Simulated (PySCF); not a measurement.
(Z)-pent-2-enenitrile (C₅H₇N), SMILES CC/C=C\C#N. Atoms are numbered in the order given.

```xyz
13

C     -2.2798     0.6274     0.5402
C     -1.2667    -0.4227     0.0622
C     -0.3614     0.1044    -1.0062
C      0.9788     0.2110    -0.9349
C      1.7384    -0.1944     0.2082
N      2.3636    -0.5191     1.1321
H     -1.7683     1.4916     0.9916
H     -2.8978     0.9993    -0.2933
H     -2.9565     0.1994     1.2954
H     -0.6719    -0.7939     0.9112
H     -1.8150    -1.2912    -0.3469
H     -0.8426     0.4534    -1.9276
H      1.5511     0.6216    -1.7717
```
Charge 0, spin multiplicity 1.

The structure is a stationary point at B3LYP-D3(BJ)/def2-SVP. One conformer was computed; it need not be the lowest.

Two levels are set side by side: PBE/pcSseg-1 (PySCF) and B3LYP/pcSseg-1 (PySCF). GIAO shifts against NH3 (¹⁵N), TMS (¹H), TMS (¹³C) at the same level; non-relativistic, no solvent, atoms listed together averaged. Differences are taken from unrounded values.

| quantity | B3LYP | PBE | PBE minus B3LYP |
|---|---|---|---|
| δ(¹³C) of C1 (ppm) | 18.0 | 17.9 | -0.2 |
| δ(¹³C) of C2 (ppm) | 33.0 | 34.2 | 1.2 |
| δ(¹³C) of C3 (ppm) | 170.3 | 167.0 | -3.3 |
| δ(¹³C) of C4 (ppm) | 108.1 | 106.5 | -1.7 |
| δ(¹³C) of C5 (ppm) | 121.4 | 120.9 | -0.5 |
| δ(¹⁵N) of N6 (ppm) | 333.8 | 331.0 | -2.8 |
| δ(¹H) of H12 (ppm) | 6.71 | 6.72 | 0.02 |
| δ(¹H) of H13 (ppm) | 5.42 | 5.49 | 0.06 |

Rough cost on one machine, each run with all the roots and properties that it gave: B3LYP against PBE within a factor of 2.
